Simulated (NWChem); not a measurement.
```
               SMILES    formula       geometry optimised at
-  ------------------  ---------  --------------------------
A      O=CC1O[SiH2]O1   C2H4O3Si               PBE0/def2-SVP
B         O[SiH](O)CF   CH5FO2Si               PBE0/def2-SVP
C        [GeH3][GeH3]      Ge2H6  B3LYP/6-31G* (spherical d)
D  Cl[Si@H]1CO[SiH2]1  CH5ClOSi2         PBE-D3(BJ)/def2-SVP
```

Rank by dipole moment, lowest first, as NWChem gives it at PBE/6-31G*. Flexible species stand in one conformer each, which need not be the lowest.

C (0.00 D), D (0.84 D), B (1.68 D), A (3.07 D)
